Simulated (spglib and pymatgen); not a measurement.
```yaml
crystal:
  lattice:
    - [0.00000, 6.20896, 6.20896]
    - [6.20896, 0.00000, 6.20896]
    - [6.20896, 6.20896, 0.00000]
  atoms:
    - { symbol: Cs, position: [0.75000, 0.75000, 0.75000] }
    - { symbol: Cs, position: [0.25000, 0.25000, 0.25000] }
    - { symbol: Tl, position: [0.50000, 0.50000, 0.50000] }
    - { symbol: As, position: [0.00000, 0.00000, 0.00000] }
    - { symbol: I, position: [0.76728, 0.23272, 0.23272] }
    - { symbol: I, position: [0.23272, 0.76728, 0.76728] }
    - { symbol: I, position: [0.23272, 0.76728, 0.23272] }
    - { symbol: I, position: [0.76728, 0.23272, 0.76728] }
    - { symbol: I, position: [0.23272, 0.23272, 0.76728] }
    - { symbol: I, position: [0.76728, 0.76728, 0.23272] }
```

### Question
Give it as an XYZ file.

### Answer

```xyz
10
Lattice="0.0000 6.2090 6.2090 6.2090 0.0000 6.2090 6.2090 6.2090 0.0000" Properties=species:S:1:pos:R:3 pbc="T T T"
Cs     9.3134     9.3134     9.3134
Cs     3.1045     3.1045     3.1045
Tl     6.2090     6.2090     6.2090
As     0.0000     0.0000     0.0000
I      2.8899     6.2090     6.2090
I      9.5280     6.2090     6.2090
I      6.2090     2.8899     6.2090
I      6.2090     9.5280     6.2090
I      6.2090     6.2090     2.8899
I      6.2090     6.2090     9.5280
```

Coordinates from mp-1112544 of the Materials Project (computed, not measured). By spglib and pymatgen, symprec 0.01 Å.
